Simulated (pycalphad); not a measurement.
# Phase fractions of Ti-57.69Mn (wt.%)

All values are pycalphad results on the COST 507 light-alloy database (1999) (1 atm), not direct measurements. The data set is of 1999 and partly superseded. Phase fractions are per mole of atoms. Kinetics are ignored, which matters at the lower temperatures.

```csv
T (K),LIQUID,LAVES_C14,BETA_TIMN,ALPHA_TIMN
1600,1.000,-,-,-
1500,-,0.341,0.659,-
1400,-,0.304,0.696,-
1300,-,0.280,0.720,-
1200,-,0.261,0.739,-
1100,-,0.246,0.754,-
1000,-,0.316,-,0.684
900,-,0.301,-,0.699
800,-,0.288,-,0.712
700,-,0.278,-,0.722
600,-,0.270,-,0.730
500,-,0.264,-,0.736
```

Database names, with the compositions (at.%) that they take in these runs: LAVES_C14: Mn 60-66 Ti 34-40; BETA_TIMN: Mn 52 Ti 48; ALPHA_TIMN: Ti 50 Mn 50.
